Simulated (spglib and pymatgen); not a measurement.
DyGa3 in P6₃/mmc

```cif
data_Dy2Ga6
_chemical_formula_sum 'Dy2 Ga6'
_space_group_name_H-M_alt 'P63/mmc'
_space_group_IT_number 194
_space_group_name_Hall '-P 6c 2c'
_cell_length_a 6.25339
_cell_length_b 6.25339
_cell_length_c 4.48052
_cell_angle_alpha 90.000
_cell_angle_beta 90.000
_cell_angle_gamma 120.000
loop_
_atom_site_label
_atom_site_type_symbol
_atom_site_symmetry_multiplicity
_atom_site_Wyckoff_symbol
_atom_site_fract_x
_atom_site_fract_y
_atom_site_fract_z
_atom_site_occupancy
Dy1 Dy 2 d 0.66667 0.33333 0.25000 1
Ga1 Ga 6 h 0.14537 0.29074 0.25000 1
```

Q: What layers does a cut along (110) meet, and what is the surface unit cell?

A: Surface mesh 4.481 Å × 10.831 Å, angle 90.0°, area 48.53 Å². The stacking repeats (up to a lateral shift) every 3.127 Å. Layers (atoms within 0.1 Å grouped), per mesh:

```tsv
layer	height (Å)	atoms	gap to next (Å)
1	0.00	Ga2	0.40
2	0.40	Ga2	1.36
3	1.76	Dy2 Ga2	1.36
```

The structure is the DFT-relaxed one (GGA, GGA+U or r2SCAN) of Materials Project entry mp-865103. (spglib and pymatgen; tolerance 0.01 Å.)
